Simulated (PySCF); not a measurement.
Gas-phase reaction: BHCl2 + H2 = BH + 2 HCl

Computed with PySCF and rigid-rotor harmonic-oscillator thermochemistry at 1 bar. † marks an energy on the PBE0/def2-TZVP geometry and frequencies; other levels use their own. MP2 freezes the core. 6-31G* has spherical d functions here. All species are closed-shell singlets. B3LYP is the form with VWN-RPA correlation. MP2 isn't extrapolated to the basis-set limit; its ΔH°(298 K) is 557.3 kJ in def2-SVP and 537.3 kJ in def2-TZVPP. The harmonic model lacks anharmonicity and excited electronic states, which grow with temperature; levels with a mode under 35 cm⁻¹ are left out.

```tsv
level	ΔE electronic, kJ	ΔH°(298 K), kJ	ΔS°(298 K), J/K	ΔG°(2500 K), kJ
B3LYP/6-31G*	569	558	147	199
BLYP/def2-TZVP†	527	517	147	160
MP2/def2-SVP†	567	557	147	200
PBE0/def2-TZVP	554	544	147	187
r2SCAN/def2-TZVP†	573	563	147	206
LDA/def2-TZVP†	607	597	147	240
ωB97M-V/def2-TZVP†	535	525	147	167
```
ΔH° is lowest at BLYP/def2-TZVP† and highest at LDA/def2-TZVP†. No reference value is set beside these.
